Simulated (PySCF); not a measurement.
Gas-phase reaction: SnI2 + O = SnO + I2

Energies from PySCF, thermal terms from the rigid-rotor harmonic-oscillator model, ideal gas at 1 bar. † marks an energy on the PBE0/def2-TZVP geometry and frequencies; other levels use their own. CCSD(T) freezes the core. Open shells (unrestricted): O (multiplicity 3, electronic degeneracy 9); the rest are closed-shell singlets. Spin-orbit splitting is ignored; it lowers the true energy and changes the entropy of O. B3LYP is the form with VWN-RPA correlation. I, Sn: scalar-relativistic def2 core potential, no spin-orbit coupling. CCSD(T) isn't extrapolated to the basis-set limit; its ΔH°(298 K) is -91.5 kJ in def2-SVP and -138.3 kJ in def2-TZVPP. The harmonic model lacks anharmonicity and excited electronic states, which grow with temperature; levels with a mode under 35 cm⁻¹ are left out. Soft modes under 120 cm⁻¹ make the harmonic entropy rough for SnI2. Warning, large T1 diagnostic: SnO (CCSD(T)/def2-SVP†).

```
level               ΔE electronic, kJ  ΔH°(298 K), kJ  ΔS°(298 K), J/K  ΔG°(1000 K), kJ
------------------  -----------------  --------------  ---------------  ---------------
B3LYP/def2-TZVP†                 -144            -143              -15             -124
BLYP/def2-TZVP†                  -195            -193              -15             -174
CCSD(T)/def2-SVP†                 -93             -92              -15              -73
PBE/def2-SVP                     -160            -159              -15             -140
PBE/def2-TZVP†                   -188            -186              -15             -168
PBE0/def2-QZVP†                  -124            -123              -15             -104
ωB97X-V/def2-TZVP†               -135            -133              -15             -114
```
ΔH° is lowest at BLYP/def2-TZVP† and highest at CCSD(T)/def2-SVP†. No reference value is set beside these.
